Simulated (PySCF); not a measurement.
Gas-phase reaction: TeF₄ + 3 H₂ = H₂Te + 4 HF

Energies from PySCF, thermal terms from the rigid-rotor harmonic-oscillator model, ideal gas at 1 bar. † marks an energy on the PBE0/def2-TZVP geometry and frequencies; other levels use their own. MP2 and CCSD(T) freeze the core. All species are closed-shell singlets. Te: scalar-relativistic def2 core potential, no spin-orbit coupling. MP2 isn't extrapolated to the basis-set limit. CCSD(T) isn't extrapolated to the basis-set limit.

CCSD(T)/def2-TZVPP† gives ΔH°(298 K) = -100 kJ.

### Question
What do M06-2X/def2-TZVP†, PBE0/def2-TZVP, MP2/def2-SVP† give?

### Answer
M06-2X/def2-TZVP†: -11 kJ; PBE0/def2-TZVP: -45 kJ; MP2/def2-SVP†: -145 kJ. For scale, ΔH°(298 K) is -100 kJ at this level, -24 kJ at ωB97M-V/def2-TZVP†, and runs from -163 to 221 kJ over the 18 levels computed.
